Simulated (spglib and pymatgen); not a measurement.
**Ga$_{2}$Ag$_{2}$TeSe$_{3}$ in C2**

Space group C2 (No. 5); a = 12.9643 Å, b = 6.1212 Å, c = 6.1765 Å, α = γ = 90.00°, β = 117.53°

```
atom  site  symmetry       x       y       z
----  ----  --------  ------  ------  ------
Ga      4c         1  0.3706  0.1162  0.6102
Ag      4c         1  0.1281  0.1338  0.8708
Te      2a         2  0.0000  0.8531  0.0000
Se      2b         2  0.5000  0.9001  0.5000
Se      4c         1  0.2500  0.3734  0.2800
```

Problem. Decompose the zone-centre vibrations into irreducible representations and say which are IR or Raman active.

Solution. Point group 2, 8 atoms in the primitive cell, 24 modes. Γ = 11A + 13B. Acoustic: A + 2B. IR active: 10A + 11B. Raman active: 10A + 11B. Silent: none. (Labels as in phonopy's character tables, standard setting.)

Coordinates from mp-1224849 of the Materials Project (computed, not measured). Worked out with spglib and pymatgen to 0.01 Å.
